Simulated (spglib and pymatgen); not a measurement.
Rb₄Zr₆CCl₁₈: a form to analyse

This cell was written in a non-standard basis with a shifted origin.

```cif
data_CCl18Rb4Zr6
_chemical_formula_sum 'C1 Cl18 Rb4 Zr6'
_space_group_name_H-M_alt 'P 1'
_space_group_IT_number 1
_cell_length_a 10.71877
_cell_length_b 10.01702
_cell_length_c 12.70878
_cell_angle_alpha 127.526
_cell_angle_beta 94.991
_cell_angle_gamma 115.129
loop_
_space_group_symop_operation_xyz
  'x, y, z'
loop_
_atom_site_label
_atom_site_type_symbol
_atom_site_fract_x
_atom_site_fract_y
_atom_site_fract_z
_atom_site_occupancy
C1 C 0.95460 0.78475 0.32680 1
Cl1 Cl 0.46110 0.50335 0.72140 1
Cl2 Cl 0.35180 0.99745 0.53160 1
Cl3 Cl 0.75010 0.37575 0.91780 1
Cl4 Cl 0.76220 0.98165 0.53160 1
Cl5 Cl 0.27450 0.11205 0.32680 1
Cl6 Cl 0.87680 0.90015 0.12220 1
Cl7 Cl 0.55740 0.57205 0.12200 1
Cl8 Cl 0.06650 0.71415 0.93220 1
Cl9 Cl 0.69240 0.08595 0.32680 1
Cl10 Cl 0.82780 0.26015 0.12220 1
Cl11 Cl 0.84270 0.85535 0.72140 1
Cl12 Cl 0.44810 0.06615 0.93220 1
Cl13 Cl 0.14700 0.58785 0.12200 1
Cl14 Cl 0.03240 0.66935 0.53140 1
Cl15 Cl 0.63470 0.45745 0.32680 1
Cl16 Cl 0.15910 0.19375 0.73580 1
Cl17 Cl 0.08140 0.30935 0.53140 1
Cl18 Cl 0.21680 0.48355 0.32680 1
Rb1 Rb 0.72440 0.42655 0.65060 1
Rb2 Rb 0.50860 0.79055 0.65060 1
Rb3 Rb 0.18480 0.14295 0.00300 1
Rb4 Rb 0.40060 0.77895 0.00300 1
Zr1 Zr 0.71880 0.45185 0.14280 1
Zr2 Zr 0.19040 0.11765 0.51080 1
Zr3 Zr 0.83280 0.92805 0.32680 1
Zr4 Zr 0.00640 0.74965 0.14280 1
Zr5 Zr 0.07640 0.64145 0.32680 1
Zr6 Zr 0.90280 0.81985 0.51080 1
```

Determine the space group and list the independent atoms.

Monoclinic, point group 2/m, Pearson symbol mS58; the primitive cell holds 29 atoms. Sites, in one of the equivalent choices of origin:

Space group C2/m (No. 12); a = 10.719 Å, b = 17.669 Å, c = 10.017 Å, α = γ = 90.00°, β = 115.13°

```csv
atom,site,symmetry,x,y,z
Rb,8j,1,0.1079,0.3381,0.3180
Zr,4i,m,0.1218,0.0000,0.8567
Zr,8j,1,0.1438,0.0920,0.1489
C,2a,2/m,0.0000,0.0000,0.0000
Cl,8j,1,0.2948,0.1024,0.0079
Cl,4g,2,0.0000,0.2045,0.0000
Cl,4i,m,0.3199,0.0000,0.3273
Cl,8j,1,0.3092,0.1973,0.3240
Cl,4i,m,0.2622,0.0000,0.6988
Cl,8j,1,0.0245,0.1023,0.3200
```

Structure: Materials Project mp-862605, relaxed with DFT. (spglib and pymatgen; tolerance 0.01 Å.)
